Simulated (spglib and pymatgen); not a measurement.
Simulated powder pattern, Co Kα, λ = 1.79026 Å (kinematic, ideal powder, no thermal factors, no anomalous dispersion; the 14 strongest lines at most, above 1 %, up to 2θ = 90°):

```tsv
2θ (°)	I/Imax (%)
18.07	64
36.61	12
37.15	94
39.93	100
50.79	75
51.77	46
53.14	9.5
54.34	14
64.22	8.7
64.58	38
68.14	47
74.67	24
86.47	9.0
88.21	22
```

Problem. Pick the candidate that matches the pattern.
(A) Sr(CdAs)2, P-3m1 (No. 164), a = b = 4.4830 Å, c = 7.4563 Å, α = β = 90.00°, γ = 120.00°
(B) SrRuO3, I4/mcm (No. 140), a = b = 5.5190 Å, c = 7.9920 Å, α = β = γ = 90.00°
(C) Sr3Ru2O7, I4/mmm (No. 139), a = b = 3.9483 Å, c = 20.2950 Å, α = β = γ = 90.00°
(D) Sr(AsRu)2, I4/mmm (No. 139), a = b = 4.1748 Å, c = 11.4010 Å, α = β = γ = 90.00°

Solution. D, Sr(AsRu)2, I4/mmm (No. 139), a = b = 4.1748 Å, c = 11.4010 Å, α = β = γ = 90.00°

Other candidates: Sr3Ru2O7, DFT-relaxed, Materials Project mp-5868; SrRuO3, DFT-relaxed, Materials Project mp-4525; Sr(CdAs)2, DFT-relaxed, Materials Project mp-7771.

The structure is the DFT-relaxed one (GGA, GGA+U or r2SCAN) of Materials Project entry mp-4404. Worked out with spglib and pymatgen to 0.01 Å.
